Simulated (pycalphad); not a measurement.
CALPHAD calculation (pycalphad, COST 507 light-alloy database (1999)), 1 atm. The data set is of 1999 and partly superseded. Amounts are mole fractions of atoms. Diffusion is slow at the low end, where real alloys seldom reach equilibrium.

Question: Give the equilibrium state of Zn-43Cu (at.%) at 450 K.

Answer: CUZN_GAMMA, fraction 0.667, with 39.9 Cu at.%; ordered bcc (B2), fraction 0.333, with 49.3 Cu at.%.

Question: Give the equilibrium state of Zn-43Cu (at.%) at 950 K.

Answer: 
```
T = 950.00 K, P = 101325 Pa, N = 1 mol of atoms
G = -61690 J/mol, H = 7664 J/mol, S = 73.00 J/(mol K)  (SER reference)
chemical potentials (J/mol): Zn -65563, Cu -56555
phase             fraction      x(Zn)      x(Cu)
CUZN_GAMMA          0.9847     0.5707     0.4293
BCC_A2              0.0153     0.5232     0.4768
```

Database names, with the compositions (at.%) that they take in these runs: CUZN_GAMMA: Zn 57-61 Cu 39-43. BCC_A2 is bcc.
